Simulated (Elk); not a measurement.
# Effort and miss along a sweep of ngridk: Na₃Tl (Pm-3m, 4 atoms in the cell)

```xyz
4
Lattice="4.9092 0.0000 0.0000 0.0000 4.9092 0.0000 0.0000 0.0000 4.9092" Properties=species:S:1:pos:R:3 pbc="T T T"
Na     0.0000     2.4546     2.4546
Na     2.4546     0.0000     2.4546
Na     2.4546     2.4546     0.0000
Tl     0.0000     0.0000     0.0000
```

Method of the run: LDA (PW92), all-electron FP-LAPW, Elk's shipped species files, LAPW+lo basis (Elk).

Base settings: rgkmax = 8; stype = 0; swidth = 0.00183747 Ha; ngridk = 5 5 5; vkloff = 0.5 0.5 0.5; gmaxvr = 16 1/bohr; nxoapwlo = 1; maxscl = 100.

Misses are taken against the tightest run, 13 13 13, which need not be fully converged itself. The energy is the total energy (no entropy term) per atom.

Core times come from one kind of shared machine and are given to one figure; runs under 30 s give none.

The starting cell comes from a database of computed structures (which also holds hypothetical and non-ambient phases and stackings), without a prior relaxation at this level. Values depend on the basis (sphere radii, cutoffs, local orbitals), which need not be converged.

```
ngridk    energy less reference (meV/atom)  core time / reference (rough)
--------  --------------------------------  -----------------------------
1 1 1                              1017.59                              –
2 2 2                               218.09                              –
3 3 3                               113.10                           0.06
4 4 4                                42.01                           0.08
5 5 5                                -5.84                            0.1
6 6 6                                -0.11                            0.1
7 7 7                                -4.49                            0.3
8 8 8                                -0.45                            0.2
9 9 9                                 2.91                            0.5
11 11 11                              0.36                            0.6
13 13 13                              0.00                              1
```

Coarsest setting among those run that, with all tighter ones, holds the energy within 20 meV/atom of the reference: 5 5 5, off by 5.8 meV/atom; it needs about 0.1 of the reference's time.

Coarsest setting among those run that, with all tighter ones, holds the energy within 5 meV/atom of the reference: 6 6 6, off by 0.11 meV/atom; it needs about 0.1 of the reference's time.

The step from 3 3 3 to 11 11 11: it takes the miss in the energy from 110 to 0.36 meV/atom, for roughly 10 times the time.
